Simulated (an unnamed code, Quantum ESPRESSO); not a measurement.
# S on fcc sites of Ti(0001): the work function of the upper face at a withheld member of a series

How the rows were computed: Quantum ESPRESSO 7.5, PBE, GBRV ultrasoft. Slabs of 3 layers, covered on the upper face; adsorbates and the top layer relax in a periodic cell, the rest is held (the clean slab relaxes both outer layers); a run under open boundaries (ESM, bc1) gives both vacuum levels. Cells of one to 9 surface sites carry the coverages, on meshes of like density; cold smearing of 0.02 Ry. The slabs take the lattice constants of the bulk relaxed by the same program. The series steps the coverage.

```tsv
coverage	work function of the upper face (eV)
0 ML	4.423
0.1111 ML	4.518
0.25 ML	4.712
0.3333 ML	4.795
0.5 ML	5.261
0.6667 ML	5.569
0.75 ML	5.581
1 ML	5.768
```

**Question.** What is the work function of the upper face at 0.1667 ML?

By hand: The rows at 0.1111 ML and 0.25 ML give a slope of (4.712 − (4.518))/(0.25 − (0.1111)) = 1.397, so a straight line gives 4.596 eV. A parabola through these and the row at 0 ML gives 4.586 eV.

What the calculation gave: 4.585 eV. The line misses by +0.011 and the parabola by +0.001 eV. The parabola does better.

**Limits.** Thin slabs, one site and one ordered pattern a coverage; no reconstruction or subsurface sites; meshes differ a little between cells.

Wall times in the study that this comes from, which may hold more runs than are used here (Quantum ESPRESSO's pw.x, PBE, 3 to 28 atoms, k-mesh 3×3×1 to 9×9×1, cutoff 40 Ry), all on 16 MPI ranks of Arm Neoverse V1, shared host:

| run | runs | wall time |
| --- | --- | --- |
| relaxation of atoms | 9 | 28 s to 47 min each |
| SCF | 9 | 11 s to 13 min each |

[Logs are printed without paths, hosts, clocks, repeated set-up lines and the standing remarks that a program may print on its own settings, such as how far it seeks lower states.]
